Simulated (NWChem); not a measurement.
Molecule: CH5NOSi2; SMILES N#CO[SiH2][SiH3]

```xyz
10

N      1.1170    -2.6058    -0.2083
C      0.2429    -1.9086     0.1092
O     -0.7212    -1.1573     0.4797
Si    -1.0692     0.4230    -0.1391
Si     0.8355     1.7860     0.0417
H     -1.5205     0.2512    -1.5504
H     -2.2010     0.8632     0.7170
H      1.2531     1.8653     1.4724
H      1.9386     1.2293    -0.7937
H      0.4550     3.1448    -0.4519
```
Atoms are numbered in this order, from 1.

Program: NWChem. Pople sets run with spherical d functions. Structure relaxed at the PBE0/def2-SVP level. Level: PBE0/6-31+G*; rows give the wavelength of the field.

Among these, which field gives the highest value of “anisotropy (bohr³)”?
A) 589 nm
B) 1065 nm
C) static

A, 589 nm. Values: static 20.5; 1065 nm 20.8; 589 nm 21.5
